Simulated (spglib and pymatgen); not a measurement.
## BaAs2Pt structure problem

An unreduced description of a crystal follows.

```yaml
crystal:
  lattice:
    - [-0.71232, 4.46103, 1.41686]
    - [-5.89605, -1.36401, -6.57993]
    - [-9.72532, 1.61464, -2.06279]
  atoms:
    - { symbol: As, position: [0.87881, 0.67776, 0.69908] }
    - { symbol: As, position: [0.87961, 0.17936, 0.19908] }
    - { symbol: As, position: [0.16913, 0.75840, 0.19908] }
    - { symbol: As, position: [0.58929, 0.09872, 0.69908] }
    - { symbol: Ba, position: [0.23408, 0.38830, 0.69908] }
    - { symbol: Ba, position: [0.52434, 0.46882, 0.19908] }
    - { symbol: Pt, position: [0.43992, 0.79998, 0.69908] }
    - { symbol: Pt, position: [0.31850, 0.05714, 0.19908] }
```

Problem. Find the space group, the conventional cell and the occupied Wyckoff positions.

Solution. Orthorhombic, point group mmm, Pearson symbol oS16; the primitive cell holds 8 atoms. Sites, in one of the equivalent choices of origin:

Space group Cmcm (No. 63); a = 4.735 Å, b = 17.241 Å, c = 4.639 Å, α = β = γ = 90.00°

```csv
atom,site,symmetry,x,y,z
Ba,4c,m2m,0.0000,0.6049,0.2500
As,4c,m2m,0.0000,0.0399,0.7500
As,4c,m2m,0.0000,0.2496,0.2500
Pt,4c,m2m,0.0000,0.1893,0.7500
```

Structure: Materials Project mp-9769, relaxed with DFT. Worked out with spglib and pymatgen to 0.01 Å.
